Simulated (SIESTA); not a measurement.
Worked example: self-consistent single point of Sc (P1, 4 atoms in the cell) in SIESTA.

Level of theory: SIESTA 5.4.2 with GGA PBE, numerical atomic orbitals DZP, PseudoDojo PBE standard norm-conserving potentials (rewritten from UPF to PSML).

The change in words: atoms moved at random. Reference geometry:
```xyz
4
Lattice="3.2220 0.0000 0.0000 -1.6110 2.7903 0.0000 0.0000 0.0000 10.3667" Properties=species:S:1:pos:R:3 pbc="T T T"
Sc     0.0000     0.0000     0.0000
Sc     0.0000     0.0000     5.1834
Sc     0.0000     1.8602     2.5917
Sc     1.6110     0.9301     7.7750
```

Reference input (self-consistent single point, DFT, GGA PBE, numerical atomic orbitals DZP, PseudoDojo PBE standard norm-conserving potentials (rewritten from UPF to PSML)): XC.functional = GGA; XC.authors = PBE; potentials = PseudoDojo PBE standard; PAO.BasisSize = DZP; PAO.EnergyShift = 0.01 Ry; MeshCutoff = 300 Ry; kgrid.MonkhorstPack = 8 8 3; OccupationFunction = FD; ElectronicTemperature = 100 meV; MaxSCFIterations = 150; SCF.Mixer.Method = Pulay; SCF.Mixer.Weight = 0.25. This run's input differs from it in these lines:

```diff
@@ -17,6 +17,6 @@
 %block AtomicCoordinatesAndAtomicSpecies
-     0.000000000    0.000000000    0.000000000  1
-     0.000000000    0.000000000    5.183361500  1
-    -0.000001278    1.860208263    2.591680750  1
-     1.610989278    0.930102737    7.775042250  1
+    -0.017327775    0.035325337    0.020184010  1
+     0.022320243    0.060440927    5.180106349  1
+     0.001424442    1.837559309    2.580702390  1
+     1.604571090    0.856985427    7.769091751  1
 %endblock AtomicCoordinatesAndAtomicSpecies
```

The program printed (abridged):

```
        iscf     Eharris(eV)        E_KS(eV)     FreeEng(eV)     dDmax    Ef(eV) dHmax(eV)
   scf:    1    -5241.168815    -5263.195791    -5263.415713  1.629772 -4.629273  4.764501
   scf:    2    -5257.957065    -5262.046135    -5262.270771  0.104585 -4.887115  9.541720
   scf:    3    -5260.104531    -5263.679758    -5263.908071  0.106712 -4.916251  6.018741
   scf:    4    -5264.702842    -5264.659629    -5264.895251  0.093937 -5.215237  0.834349
   scf:    5    -5264.672951    -5264.695670    -5264.931142  0.015548 -5.215320  0.502878
   [... 2 lines left out ...]
   scf:    8    -5264.707339    -5264.707355    -5264.942862  0.001672 -5.208891  0.002998
   scf:    9    -5264.707332    -5264.707343    -5264.942871  0.000546 -5.208886  0.001950
   scf:   10    -5264.707328    -5264.707336    -5264.942874  0.000353 -5.209014  0.000563
   scf:   11    -5264.707335    -5264.707335    -5264.942874  0.000039 -5.209055  0.000299
SCF Convergence by DM+H criterion
max |DM_out - DM_in|         :     0.0000386643
max |H_out - H_in|      (eV) :     0.0002987308
SCF cycle converged after 11 iterations

Using DM_out to compute the final energy and forces

siesta: E_KS(eV) =            -5264.7073

siesta: E_KS - E_eggbox =     -5264.7073

siesta: Atomic forces (eV/Ang):
     1    0.014237   -0.102240   -0.114590
     2   -0.029856   -0.130650   -0.023836
     3    0.001058    0.090434    0.083235
     4    0.013999    0.140263    0.055663
   Tot   -0.000563   -0.002193    0.000471
   Max    0.140263
   Res    0.081849    sqrt( Sum f_i^2 / 3N )
   Max    0.140263    constrained

Stress tensor Voigt[x,y,z,yz,xz,xy] (kbar):      -19.38      -16.40      -17.75       -0.21       -0.20       -0.32
(Free)E + p*V (eV/cell)    -5263.9047
   [... lines left out ...]
siesta: FreeEng =     -5264.942874
   [... lines left out ...]
siesta:    -0.012099   -0.000198   -0.000124
siesta:    -0.000198   -0.010239   -0.000128
siesta:    -0.000124   -0.000128   -0.011079

siesta: Cell volume =         93.200077 Ang**3

siesta: Pressure (static):
siesta:                Solid            Molecule  Units
siesta:           0.00012132          0.00008946  Ry/Bohr**3
siesta:           0.01113918          0.00821423  eV/Ang**3
siesta:          17.84692642         13.16063977  kBar
```

The run converged in 11 iterations. Against the reference run the free energy goes up by 3.5 meV/atom, the pressure stays at 1.78 GPa and the largest force goes from 0.000 to 0.154 eV/Å.

The starting cell was generated: these elements placed on a structure prototype, without a prior relaxation; it need not be a known phase or ordering of this composition. Its lattice was rescaled by a random factor within 2.5 % of one. For this run, on top of that: atoms moved at random. Values carry the incompleteness of an atom-centred basis.
